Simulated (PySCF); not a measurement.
Gas-phase reaction: H₂SiO + 2 SiF₃OH + 3 H₂O ⇌ 3 SiF₂(OH)₂ + 4 H

Method: PySCF energies (xtb for GFN2) plus ideal-gas RRHO corrections (1 bar). † marks an energy on the PBE0/def2-TZVP geometry and frequencies; other levels use their own. MP2 freezes the core. 6-31G* has spherical d functions here. Open shells (unrestricted): H (multiplicity 2); the rest are closed-shell singlets. GFN2 has no spin-polarisation term. B3LYP is the form with VWN-RPA correlation. No R ln 2 is added for the mirror-image form of SiF₂(OH)₂. H₂SiO, SiF₃OH, SiF₂(OH)₂: computed as isolated molecules; such fragments, hydroxides, amides, oligomers or adducts are transient or little studied in the gas. MP2 isn't extrapolated to the basis-set limit; its ΔH°(298 K) is 270.0 kJ in def2-SVP and 294.6 kJ in def2-TZVPP. The harmonic model lacks anharmonicity and excited electronic states, which grow with temperature; levels with a mode under 35 cm⁻¹ are left out. Internal rotation in SiF₃OH, SiF₂(OH)₂ is treated as a harmonic vibration of one conformer, which makes the entropy rough.

| level | ΔE electronic, kJ | ΔH°(298 K), kJ | ΔS°(298 K), J/K | ΔG°(1400 K), kJ |
|---|---|---|---|---|
| B3LYP/6-31G* | 395 | 334 | -4 | 271 |
| B3LYP/def2-TZVP† | 423 | 363 | 1 | 293 |
| GFN2-xTB | 717 | 660 | 9 | 579 |
| M06-2X/def2-TZVP† | 337 | 277 | 1 | 208 |
| MP2/def2-SVP† | 330 | 270 | 1 | 201 |
| MP2/def2-TZVPP† | 355 | 295 | 1 | 225 |
| PBE/def2-SVP | 370 | 312 | 3 | 239 |
| PBE/def2-TZVP† | 397 | 337 | 1 | 268 |
| r2SCAN/def2-TZVP† | 362 | 302 | 1 | 233 |
ΔH° is lowest at MP2/def2-SVP† and highest at GFN2-xTB. No reference value is set beside these.
